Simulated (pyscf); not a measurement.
A first-order saddle from PySCF, ωB97X-D3(BJ)/def2-SVP:

```xyz
4

Al    -1.2407     0.2770     0.3989
F     -0.4400    -0.0153     1.8299
Cl    -1.3256    -1.7855    -0.8957
H     -1.8599    -0.2612    -1.1052
```

Surface: singlet, charge 0. Lowest wavenumbers (cm⁻¹): 1258i, 147, 321, 409, 858.

Task: What reaction is this the transition state of?

Result: F–Al [singlet] + hydrogen chloride (HCl) <-> F–AlH–Cl, an insertion read from left to right: Cl–H broken and Al–Cl, Al–H formed. At CCSD(T)/def2-TZVPP + ΔMP2(QZVPP) it lies +1.01 eV from the left side and +3.18 eV from the right (each side as separated species at their lowest minima found). One saddle was located; it need not be the lowest between these sides. The CCSD(T) − MP2 part came from the unnamed code, without density fitting, on the same reference.
